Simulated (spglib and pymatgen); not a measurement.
# Tl2O in C2/m

Space group C2/m (No. 12); a = 6.1322 Å, b = 3.5465 Å, c = 13.2998 Å, α = 90.00°, β = 98.87°, γ = 90.00°

```csv
atom,site,symmetry,x,y,z
Tl,4i,m,0.1259,0.0000,0.3641
Tl,4i,m,0.2161,0.5000,0.1343
O,4i,m,0.4216,0.0000,0.2493
```

Q: Expand the sites to the full conventional cell.

A: 12 atoms, in fractional coordinates:

```
atom       x       y       z
----  ------  ------  ------
Tl    0.1259  0.0000  0.3641
Tl    0.3741  0.5000  0.6359
Tl    0.6259  0.5000  0.3641
Tl    0.8741  0.0000  0.6359
Tl    0.2161  0.5000  0.1343
Tl    0.2839  0.0000  0.8657
Tl    0.7161  0.0000  0.1343
Tl    0.7839  0.5000  0.8657
O     0.0784  0.5000  0.7507
O     0.4216  0.0000  0.2493
O     0.5784  0.0000  0.7507
O     0.9216  0.5000  0.2493
```

Coordinates from mp-551470 of the Materials Project (computed, not measured). Analysis: spglib and pymatgen, 0.01 Å.
